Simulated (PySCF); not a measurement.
Gas-phase reaction: I2 + i-Si4H10 → 2 SiH3I + 2 SiH2

Method: PySCF energies plus ideal-gas RRHO corrections (1 bar). † marks an energy on the PBE0/def2-TZVP geometry and frequencies; other levels use their own. All species are closed-shell singlets. I: scalar-relativistic def2 core potential, no spin-orbit coupling.

| level | ΔH°(298 K), kJ |
|---|---|
| M06-2X/def2-TZVP† | (withheld) |
| PBE/def2-SVP | (withheld) |
| PBE/def2-TZVP† | (withheld) |
| PBE0/def2-SVP† | 347 |
| PBE0/def2-TZVP | 343 |
| r2SCAN/def2-TZVP† | 357 |
| ωB97X-V/def2-TZVP† | 333 |

Problem. Complete the blanks.

Solution. 
- M06-2X/def2-TZVP†, ΔH°(298 K), kJ: 289
- PBE/def2-SVP, ΔH°(298 K), kJ: 349
- PBE/def2-TZVP†, ΔH°(298 K), kJ: 343
